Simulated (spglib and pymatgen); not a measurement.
Space group I4/mmm (No. 139); a = 3.9114 Å, b = 3.9114 Å, c = 12.4360 Å, α = 90.00°, β = 90.00°, γ = 90.00°

```csv
atom,site,symmetry,x,y,z
Dy,4e,4mm,0.0000,0.0000,0.3371
Te,2a,4/mmm,0.0000,0.0000,0.0000
O,4d,-4m2,0.0000,0.5000,0.2500
```

Q: Generate every atomic position in the conventional cell.

A: 10 atoms, in fractional coordinates:

```json
[
 {"atom": "Dy", "x": "0.0000", "y": "0.0000", "z": "0.3371"},
 {"atom": "Dy", "x": "0.0000", "y": "0.0000", "z": "0.6629"},
 {"atom": "Dy", "x": "0.5000", "y": "0.5000", "z": "0.1629"},
 {"atom": "Dy", "x": "0.5000", "y": "0.5000", "z": "0.8371"},
 {"atom": "Te", "x": "0.0000", "y": "0.0000", "z": "0.0000"},
 {"atom": "Te", "x": "0.5000", "y": "0.5000", "z": "0.5000"},
 {"atom": "O", "x": "0.0000", "y": "0.5000", "z": "0.2500"},
 {"atom": "O", "x": "0.0000", "y": "0.5000", "z": "0.7500"},
 {"atom": "O", "x": "0.5000", "y": "0.0000", "z": "0.2500"},
 {"atom": "O", "x": "0.5000", "y": "0.0000", "z": "0.7500"}
]
```

The structure is the DFT-relaxed one (GGA, GGA+U or r2SCAN) of Materials Project entry mp-16037. By spglib and pymatgen, symprec 0.01 Å.
